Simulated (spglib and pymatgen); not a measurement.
## BaCd2Pt: one structure

```
CELL_PARAMETERS angstrom
      2.24426    -5.65792     0.00000
      2.24426     5.65792     0.00000
      0.00000     0.00000     8.34390
ATOMIC_POSITIONS crystal
  Ba 0.44235 0.55765 0.25000
  Ba 0.55765 0.44235 0.75000
  Cd 0.83909 0.16091 0.55635
  Cd 0.16091 0.83909 0.44365
  Cd 0.16091 0.83909 0.05635
  Cd 0.83909 0.16091 0.94365
  Pt 0.72213 0.27787 0.25000
  Pt 0.27787 0.72213 0.75000
```

Question: Write the same structure as an XYZ file.

Answer: 
```xyz
8
Lattice="2.2443 -5.6579 0.0000 2.2443 5.6579 0.0000 0.0000 0.0000 8.3439" Properties=species:S:1:pos:R:3 pbc="T T T"
Ba     2.2443     0.6524     2.0860
Ba     2.2443    -0.6524     6.2579
Cd     2.2443    -3.8371     4.6421
Cd     2.2443     3.8371     3.7018
Cd     2.2443     3.8371     0.4702
Cd     2.2443    -3.8371     7.8737
Pt     2.2443    -2.5136     2.0860
Pt     2.2443     2.5136     6.2579
```

The structure is the DFT-relaxed one (GGA, GGA+U or r2SCAN) of Materials Project entry mp-1078435. (spglib and pymatgen; tolerance 0.01 Å.)
